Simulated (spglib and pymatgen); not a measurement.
V₅Se₄: one structure

V₅Se₄: tetragonal, a = 9.2750 Å, b = 9.2750 Å, c = 3.3361 Å, α = 90.00°, β = 90.00°, γ = 90.00°.

Question: Compute d for (3 3 -1) and (0 -1 1) and their interplanar angle.

Answer: d(3 3 -1) = 1.829 Å, d(0 -1 1) = 3.139 Å, angle between normals 135.7°; both lie in the zone [2 -3 -3].

Question: Compute d for (2 0 -1) and (-1 3 1) and their interplanar angle.

Answer: d(2 0 -1) = 2.708 Å, d(-1 3 1) = 2.203 Å, angle between normals 132.4°; both lie in the zone [3 -1 6].

Question: Compute d for (111) and (1 1 -2) and their interplanar angle.

Answer: d(111) = 2.974 Å, d(1 1 -2) = 1.617 Å, angle between normals 138.8°; both lie in the zone [-1 1 0].

The structure is the DFT-relaxed one (GGA, GGA+U or r2SCAN) of Materials Project entry mp-1087497. (spglib and pymatgen; tolerance 0.01 Å.)
